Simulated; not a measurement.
Consider the energy of configuration A over configuration B. The value is E(A) − E(B).

Cell A: a slab of composition W2Se4 built on WSe2 (P6₃/mmc) (0001), with 3 atoms on that crystal's sites, 6 atoms, hexagonal cell of 3.28 Å (9.3 Å²), symmetry P-6m2 within 0.02 Å, 10.4 Å thick under 15 Å of vacuum, in-plane vectors held at the crystal's; planes from bottom to top: (Se | W | Se) × 2, in two parts with no bond between them, 3.6 Å apart at the widest; spin state with PBE: run without spin, k-point mesh 10×10×1.
```yaml
crystal:
  lattice:
    - [3.27906, 0.00000, 0.00000]
    - [-1.63953, 2.83975, 0.00000]
    - [0.00000, 0.00000, 25.84481]
  atoms:
    - { symbol: W, position: [0.00000, 0.00000, 0.36428] }
    - { symbol: Se, position: [0.66667, 0.33333, 0.42950] }
    - { symbol: Se, position: [0.66667, 0.33333, 0.29901] }
    - { symbol: W, position: [0.00000, 0.00000, 0.63572] }
    - { symbol: Se, position: [0.66667, 0.33333, 0.70099] }
    - { symbol: Se, position: [0.66667, 0.33333, 0.57050] }
```

Cell B: a slab of composition W2Se4 built on WSe2 (P6₃/mmc) (0001), with 5 atoms on that crystal's sites, 6 atoms, hexagonal cell of 3.28 Å (9.3 Å²), symmetry P3m1 within 0.02 Å, 9.8 Å thick under 15 Å of vacuum, in-plane vectors held at the crystal's; planes from bottom to top: (Se | W | Se) × 2, in two parts with no bond between them, 3.0 Å apart at the widest; spin state with PBE: run without spin, k-point mesh 10×10×1.
```xyz
6
Lattice="3.2791 0.0000 0.0000 -1.6395 2.8398 0.0000 0.0000 0.0000 25.2336" Properties=species:S:1:pos:R:3 pbc="T T T"
W      0.0000     0.0000     9.4170
Se     1.6395     0.9466    11.1004
Se     1.6395     0.9466     7.7301
W      1.6395     0.9466    15.8175
Se     0.0000     1.8932    17.5035
Se     0.0000     1.8932    14.1323
```

All numbers come from an electronic-structure code, plane waves with PAW, its PAW set soft_1, cutoff 420 eV, 500 eV for r2SCAN. The structures are at rest with PBE+D3(BJ), within the held lattices; other levels are single points on them. HSE06 runs on coarser k-point meshes, mended by the PBE difference between the two meshes. Neutral cells; Fermi-Dirac smearing of at most 0.05 eV in the solids, energies taken to zero width. The lattices are those relaxed with PBE+D3(BJ) or held as stated, so at other levels the solids can be strained, which adds to the spread. A dispersion term (D3(BJ), or D4 for r2SCAN) was computed beside these levels and is taken off wherever the name lacks it. Static lattices, no vibrational contributions. The structures are the rest points that the relaxations reached, not proven lowest. The runs are scalar-relativistic, without spin-orbit coupling. No Hubbard U is applied. No correction for cell size. Cell A has symmetry P-6m2 within 0.02 Å and got no random move, so less symmetric positions, which may lie lower, weren't tried. Cell B has symmetry P3m1 within 0.02 Å and got no random move, so less symmetric positions, which may lie lower, weren't tried.

Levels: PBE, PBE+D3(BJ), RPBE, r2SCAN, r2SCAN+D4, HSE06.

Problem. Which lies lower at each level?

Solution. too close to call: PBE (-0.02), r2SCAN (0.01), r2SCAN+D4 (0.05), HSE06 (-0.01); B: PBE+D3(BJ) (0.10); A: RPBE (-0.08) (values in eV; within 0.05 eV of zero counts as too close to call). The levels shown span 0.18 eV, from RPBE (-0.08) to PBE+D3(BJ) (0.10). They disagree on the sign.
